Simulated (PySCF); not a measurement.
Gas-phase reaction: 2 SiH2F + 2 SiH = SiF2 + c-Si3H6

Method: PySCF energies (xtb for GFN2) plus ideal-gas RRHO corrections (1 bar). † marks an energy on the PBE0/def2-TZVP geometry and frequencies; other levels use their own. MP2 and CCSD(T) freeze the core. 6-31G* has spherical d functions here. Open shells (unrestricted): SiH2F (multiplicity 2), SiH (multiplicity 2); the rest are closed-shell singlets. GFN2 has no spin-polarisation term. Spin-orbit splitting is ignored; it lowers the true energy and changes the entropy of SiH. SiH2F, c-Si3H6: computed as isolated molecules; such fragments, hydroxides, amides, oligomers or adducts are transient or little studied in the gas. MP2 isn't extrapolated to the basis-set limit. CCSD(T) isn't extrapolated to the basis-set limit. Warning, large T1 diagnostic: SiH (CCSD(T)/def2-TZVPP†).

```
level                ΔH°(298 K), kJ
-------------------  --------------
CCSD(T)/def2-TZVPP†            -725
GFN2-xTB                        [?]
HF/6-31G*                       [?]
HF/def2-TZVP†                   [?]
MP2/def2-TZVPP†                -746
PBE/def2-TZVP†                  [?]
PBE0/def2-QZVP†                -744
PBE0/def2-SVP†                 -752
r2SCAN/def2-TZVP†              -747
ωB97M-V/def2-TZVP†             -761
ωB97X-V/def2-TZVP†             -768
```

What belongs in the gaps?


- GFN2-xTB, ΔH°(298 K), kJ: -583
- HF/6-31G*, ΔH°(298 K), kJ: -508
- HF/def2-TZVP†, ΔH°(298 K), kJ: -496
- PBE/def2-TZVP†, ΔH°(298 K), kJ: -756
